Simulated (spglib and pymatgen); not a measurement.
## CeRhPb: a form to analyse

```yaml
crystal:
  lattice:
    - [7.72390, 0.00000, 0.00000]
    - [-3.86195, 6.68909, 0.00000]
    - [0.00000, 0.00000, 4.02645]
  atoms:
    - { symbol: Ce, position: [0.41093, 0.41093, 0.50000] }
    - { symbol: Ce, position: [0.00000, 0.58907, 0.50000] }
    - { symbol: Ce, position: [0.58907, 0.00000, 0.50000] }
    - { symbol: Rh, position: [0.00000, 0.00000, 0.50000] }
    - { symbol: Rh, position: [0.66667, 0.33333, 0.00000] }
    - { symbol: Rh, position: [0.33333, 0.66667, 0.00000] }
    - { symbol: Pb, position: [0.74215, 0.74215, 0.00000] }
    - { symbol: Pb, position: [0.00000, 0.25785, 0.00000] }
    - { symbol: Pb, position: [0.25785, 0.00000, 0.00000] }
```

**Question.** Determine the space group and list the independent atoms.

**Answer.** Hexagonal, point group -6m2, Pearson symbol hP9; the primitive cell holds 9 atoms. Sites, in one of the equivalent choices of origin:

Space group P-62m (No. 189); a = 7.724 Å, b = 7.724 Å, c = 4.026 Å, α = 90.00°, β = 90.00°, γ = 120.00°

```json
[
 {"atom": "Ce", "site": "3g", "symmetry": "m2m", "x": "0.4109", "y": "0.4109", "z": "0.5000"},
 {"atom": "Rh", "site": "1b", "symmetry": "-62m", "x": "0.0000", "y": "0.0000", "z": "0.5000"},
 {"atom": "Rh", "site": "2c", "symmetry": "-6..", "x": "0.3333", "y": "0.6667", "z": "0.0000"},
 {"atom": "Pb", "site": "3f", "symmetry": "m2m", "x": "0.0000", "y": "0.2579", "z": "0.0000"}
]
```

Coordinates from mp-1079682 of the Materials Project (computed, not measured). By spglib and pymatgen, symprec 0.01 Å.
